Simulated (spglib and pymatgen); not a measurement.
**In$_{2}$Ni$_{3}$Se$_{2}$ structure problem**

A powder of In$_{2}$Ni$_{3}$Se$_{2}$ is trigonal.

Simulated powder pattern, Cu Kα, λ = 1.54184 Å (kinematic, ideal powder, no thermal factors, no anomalous dispersion; the 18 strongest lines at most, above 1 %, up to 2θ = 90°):

| 2θ (°) | I/Imax (%) |
|---|---|
| 18.81 | 14 |
| 31.67 | 78 |
| 33.05 | 98 |
| 38.15 | 29 |
| 38.30 | 30 |
| 38.90 | 30 |
| 40.49 | 42 |
| 46.43 | 100 |
| 49.06 | 15 |
| 50.52 | 29 |
| 58.17 | 27 |
| 59.04 | 18 |
| 66.15 | 20 |
| 69.35 | 40 |
| 78.24 | 11 |
| 79.00 | 17 |
| 82.01 | 17 |
| 87.60 | 15 |

Question: Index the lines and give the lattice centring and cell parameters.

Answer: Centring R, a = b = 5.420 Å, c = 14.152 Å, α = β = 90.00°, γ = 120.00°. Lines: 18.81° (0003), 31.67° (1 0 -1 4), 33.05° (1 1 -2 0), 38.15° (0006), 38.30° (1 1 -2 3), 38.90° (0 2 -2 1), 40.49° (2 0 -2 2), 46.43° (0 2 -2 4), 49.06° (1 0 -1 7), 50.52° (2 0 -2 5), 58.17° (2 1 -3 4), 59.04° (3 0 -3 0), 66.15° (2 0 -2 8), 69.35° (2 2 -4 0)+(1 0 -1 10), 78.24° (1 3 -4 4), 79.00° (0 2 -2 10), 82.01° (2 2 -4 6), 87.60° (4 0 -4 4). The structure behind the pattern has space group R-3m, hexagonal axes (No. 166); the lines alone need not fix it.

The structure is the DFT-relaxed one (GGA, GGA+U or r2SCAN) of Materials Project entry mp-1078086. By spglib and pymatgen, symprec 0.01 Å.
